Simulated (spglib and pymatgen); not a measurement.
**Ba6Nd2Y(MoO6)3 in C2/m**

```cif
data_Ba12Mo6Nd4O36Y2
_chemical_formula_sum 'Ba12 Nd4 Y2 Mo6 O36'
_space_group_name_H-M_alt 'C2/m'
_space_group_IT_number 12
_space_group_name_Hall '-C 2y'
_cell_length_a 19.10321
_cell_length_b 8.65800
_cell_length_c 6.09082
_cell_angle_alpha 90.000
_cell_angle_beta 108.410
_cell_angle_gamma 90.000
loop_
_atom_site_label
_atom_site_type_symbol
_atom_site_symmetry_multiplicity
_atom_site_Wyckoff_symbol
_atom_site_fract_x
_atom_site_fract_y
_atom_site_fract_z
_atom_site_occupancy
Ba1 Ba 8 j 0.33390 0.25030 0.33410 1
Ba2 Ba 4 g 0.00000 0.25020 0.00000 1
Nd1 Nd 4 i 0.16670 0.00000 0.16660 1
Y1 Y 2 d 0.00000 0.50000 0.50000 1
Mo1 Mo 2 c 0.50000 0.50000 0.50000 1
Mo2 Mo 4 i 0.16500 0.50000 0.16420 1
O1 O 8 j 0.16580 0.26620 0.16640 1
O2 O 4 h 0.50000 0.26880 0.50000 1
O3 O 4 i 0.24860 0.00000 0.54710 1
O4 O 4 i 0.42240 0.00000 0.13220 1
O5 O 4 i 0.08990 0.00000 0.78770 1
O6 O 4 i 0.06710 0.00000 0.30160 1
O7 O 4 i 0.27040 0.00000 0.03310 1
O8 O 4 i 0.09760 0.50000 0.36290 1
```

Q: How many optical modes are there at Γ, of which symmetry, and which show in IR and Raman spectra?

A: Point group 2/m, 30 atoms in the primitive cell, 90 modes. Γ = 24Ag + 18Bg + 18Au + 30Bu. Acoustic: Au + 2Bu. IR active: 17Au + 28Bu. Raman active: 24Ag + 18Bg. Silent: none. (Labels as in phonopy's character tables, standard setting.)

Coordinates from mp-1228132 of the Materials Project (computed, not measured). (spglib and pymatgen; tolerance 0.01 Å.)
